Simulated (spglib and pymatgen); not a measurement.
An unreduced description of a crystal follows.

```xyz
15
Lattice="4.3349 3.9170 2.7752 -3.9906 -1.2343 8.1711 0.7260 -4.1883 4.8751" Properties=species:S:1:pos:R:3 pbc="T T T"
Er     2.7688    -0.8377     6.4302
Mo    -2.8883    -3.1710    10.2558
Mo    -0.6246    -1.8532     9.8616
Mo    -1.2934    -0.2375     5.6152
Mo    -2.2205    -2.4009     7.7660
Mo     2.1717    -1.0564    11.1699
Mo     0.1005    -3.6556     8.0005
S      0.0399     0.3435    11.0532
S      0.7811     0.9352     5.1031
S      0.0535    -1.2564     7.5734
S      3.5814     2.0157     6.6604
S     -1.3034    -2.7081    12.0056
S     -2.7604    -0.7371     9.4960
S      2.8505    -0.2015     9.0259
S      1.4936    -1.6532    13.4581
```

Q: Reduce this cell to its standard setting and name the space group.

A: Trigonal, point group -3, Pearson symbol hR15; the primitive cell holds 15 atoms. Sites, in one of the equivalent choices of origin:

Space group R-3, hexagonal axes (No. 148); a = b = 9.1175 Å, c = 11.2754 Å, α = β = 90.00°, γ = 120.00°

```
atom  site  symmetry       x       y       z
----  ----  --------  ------  ------  ------
Er      3a       -3.  0.0000  0.0000  0.0000
Mo     18f         1  0.0183  0.1761  0.4018
S       6c        3.  0.0000  0.0000  0.2371
S      18f         1  0.3815  0.0032  0.2511
```

Structure: Materials Project mp-1104330, relaxed with DFT. (spglib and pymatgen; tolerance 0.01 Å.)
